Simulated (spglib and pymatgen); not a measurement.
Space group I-42m (No. 121); a = 6.093 Å, b = 6.093 Å, c = 12.067 Å, α = 90.00°, β = 90.00°, γ = 90.00°

| atom | site | symmetry | x | y | z |
|---|---|---|---|---|---|
| Zn | 2a | -42m | 0.0000 | 0.0000 | 0.0000 |
| Cu | 4d | -4.. | 0.0000 | 0.5000 | 0.2500 |
| Ge | 2b | -42m | 0.0000 | 0.0000 | 0.5000 |
| Te | 8i | ..m | 0.2513 | 0.2513 | 0.1332 |

**Question.** How many optical modes are there at Γ, of which symmetry, and which show in IR and Raman spectra?

**Answer.** Point group -42m, 8 atoms in the primitive cell, 24 modes. Γ = 2A1 + A2 + 2B1 + 5B2 + 7E. Acoustic: B2 + E. IR active: 4B2 + 6E. Raman active: 2A1 + 2B1 + 4B2 + 6E. Silent: A2. (Labels as in phonopy's character tables, standard setting.)

Coordinates from mp-12854 of the Materials Project (computed, not measured). Analysis: spglib and pymatgen, 0.01 Å.
